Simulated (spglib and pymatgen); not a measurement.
Simulated powder pattern, Cu Kα, λ = 1.54184 Å (kinematic, ideal powder, no thermal factors, no anomalous dispersion; the 14 strongest lines at most, above 1 %, up to 2θ = 90°):

| 2θ (°) | I/Imax (%) |
|---|---|
| 18.95 | 10 |
| 19.64 | 13 |
| 25.96 | 15 |
| 26.99 | 9.6 |
| 29.51 | 31 |
| 29.57 | 100 |
| 32.70 | 13 |
| 33.46 | 11 |
| 34.29 | 14 |
| 37.39 | 13 |
| 39.89 | 12 |
| 44.62 | 11 |
| 50.39 | 11 |
| 52.39 | 22 |

Problem. Pick the candidate that matches the pattern.
A. Ba2CaWN4, Fddd, origin choice 1 (No. 70), a = 10.9541 Å, b = 12.1084 Å, c = 18.0792 Å, α = β = γ = 90.00°
B. Ba14Na17CaN6, P-1 (No. 2), a = 11.1738 Å, b = 12.0440 Å, c = 13.7269 Å, α = 66.69°, β = 67.61°, γ = 78.80°
C. Ba14Na14CaN6, Fm-3m (No. 225), a = b = c = 17.9242 Å, α = β = γ = 90.00°

Solution. A, Ba2CaWN4, Fddd, origin choice 1 (No. 70), a = 10.9541 Å, b = 12.1084 Å, c = 18.0792 Å, α = β = γ = 90.00°

Other candidates: Ba14Na17CaN6, DFT-relaxed, Materials Project mp-542834; Ba14Na14CaN6, DFT-relaxed, Materials Project mp-6645.

Coordinates from mp-669377 of the Materials Project (computed, not measured). (spglib and pymatgen; tolerance 0.01 Å.)
